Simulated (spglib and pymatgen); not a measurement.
```cif
data_Dy4Ir4Sb4
_chemical_formula_sum 'Dy4 Sb4 Ir4'
_space_group_name_H-M_alt 'Pnma'
_space_group_IT_number 62
_space_group_name_Hall '-P 2ac 2n'
_cell_length_a 7.16168
_cell_length_b 4.51598
_cell_length_c 7.83995
_cell_angle_alpha 90.000
_cell_angle_beta 90.000
_cell_angle_gamma 90.000
loop_
_space_group_symop_operation_xyz
  'x, y, z'
  '-x, -y, -z'
  '-x+1/2, -y, z+1/2'
  'x+1/2, y, -z+1/2'
  'x+1/2, -y+1/2, -z+1/2'
  '-x+1/2, y+1/2, z+1/2'
  '-x, y+1/2, -z'
  'x, -y+1/2, z'
loop_
_atom_site_label
_atom_site_type_symbol
_atom_site_symmetry_multiplicity
_atom_site_Wyckoff_symbol
_atom_site_fract_x
_atom_site_fract_y
_atom_site_fract_z
_atom_site_occupancy
Dy1 Dy 4 c 0.01241 0.25000 0.69380 1
Sb1 Sb 4 c 0.17890 0.25000 0.08823 1
Ir1 Ir 4 c 0.29245 0.25000 0.41280 1
```

### Question
How many optical modes are there at Γ, of which symmetry, and which show in IR and Raman spectra?

### Answer
Point group mmm, 12 atoms in the primitive cell, 36 modes. Γ = 6Ag + 3B1g + 6B2g + 3B3g + 3Au + 6B1u + 3B2u + 6B3u. Acoustic: B1u + B2u + B3u. IR active: 5B1u + 2B2u + 5B3u. Raman active: 6Ag + 3B1g + 6B2g + 3B3g. Silent: 3Au. (Labels as in phonopy's character tables, standard setting.)

### Question
Which tensor components does the point group allow?

### Answer
```
Property                                                                               Result
------------------------  -------------------------------------------------------------------
Point group                                                                               mmm
Centre of inversion                                                                       yes
Chiral (Sohncke) group                                                                     no
Spontaneous polarisation                                                            forbidden
Dielectric tensor                                       3 independent; non-zero ε11, ε22, ε33
Piezoelectric tensor                                                                 all zero
Elastic tensor            9 independent; non-zero C11, C12, C13, C22, C23, C33, C44, C55, C66
```

(Cartesian frame: a along x, b in the xy plane; Voigt indices.)

Structure: Materials Project mp-1212836, relaxed with DFT. Analysis: spglib and pymatgen, 0.01 Å.
